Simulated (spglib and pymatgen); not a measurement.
# Tb2SnAu2 in P4/mbm

Space group P4/mbm (No. 127); a = b = 7.917 Å, c = 3.753 Å, α = β = γ = 90.00°

```
atom  site  symmetry       x       y       z
----  ----  --------  ------  ------  ------
Tb      4h      m.2m  0.1701  0.3299  0.5000
Sn      2a     4/m..  0.0000  0.0000  0.0000
Au      4g      m.2m  0.3730  0.1270  0.0000
```

Task: List all atoms of the conventional cell.

Result: 10 atoms, in fractional coordinates:

| atom | x | y | z |
|---|---|---|---|
| Tb | 0.1701 | 0.3299 | 0.5000 |
| Tb | 0.3299 | 0.8299 | 0.5000 |
| Tb | 0.6701 | 0.1701 | 0.5000 |
| Tb | 0.8299 | 0.6701 | 0.5000 |
| Sn | 0.0000 | 0.0000 | 0.0000 |
| Sn | 0.5000 | 0.5000 | 0.0000 |
| Au | 0.1270 | 0.6270 | 0.0000 |
| Au | 0.3730 | 0.1270 | 0.0000 |
| Au | 0.6270 | 0.8730 | 0.0000 |
| Au | 0.8730 | 0.3730 | 0.0000 |

Coordinates from mp-1079634 of the Materials Project (computed, not measured). Worked out with spglib and pymatgen to 0.01 Å.
